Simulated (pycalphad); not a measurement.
An equivalent pycalphad script:

```python
from pycalphad import Database, equilibrium, calculate, variables as v
import numpy as np
db = Database('COST507.tdb')
comps = ['CU', 'ZN', 'VA']
phases = ['BCC_B2', 'CUZN_GAMMA', 'FCC_A1', 'HCP_A3', 'HCP_ZN', 'LIQUID']
eq = equilibrium(db, comps, phases, {v.X('ZN'): 0.2145, v.T: np.arange(1450, 349, -25), v.P: 101325, v.N: 1}, output=['HM', 'SM'])
```

All values are pycalphad results on the COST 507 light-alloy database (1999) (1 atm), not direct measurements. No gas phase is included, though pure Zn would boil below 1450 K. The database dates from 1999; later assessments differ in places, in temperatures and in the compounds included. Phase fractions are per mole of atoms. Kinetics are ignored, which matters at the lower temperatures.

Results at three of the temperatures:

```
T = 1250.00 K, P = 101325 Pa, N = 1 mol of atoms
G = -76262 J/mol, H = 24682 J/mol, S = 80.76 J/(mol K)  (SER reference)
chemical potentials (J/mol): Cu -66833, Zn -110792
phase             fraction      x(Cu)      x(Zn)
FCC_A1              0.6586     0.8006     0.1994
LIQUID              0.3414     0.7564     0.2436
```

```
T = 600.00 K, P = 101325 Pa, N = 1 mol of atoms
G = -31914 J/mol, H = 2046 J/mol, S = 56.60 J/(mol K)  (SER reference)
chemical potentials (J/mol): Cu -25090, Zn -56904
phase             fraction      x(Cu)      x(Zn)
FCC_A1              1.0000     0.7855     0.2145
```

```
T = 500.00 K, P = 101325 Pa, N = 1 mol of atoms
G = -26492 J/mol, H = -630 J/mol, S = 51.72 J/(mol K)  (SER reference)
chemical potentials (J/mol): Cu -19981, Zn -50335
phase             fraction      x(Cu)      x(Zn)
FCC_A1              1.0000     0.7855     0.2145
```

Changes of the phase set, refined by bisection:

```tsv
T (K)	phases above	phases below
1265.3	LIQUID	FCC_A1 + LIQUID
1241.0	FCC_A1 + LIQUID	FCC_A1
```

FCC_A1 is fcc. In Cu-Zn the hcp model also describes the ε phase near CuZn₄.
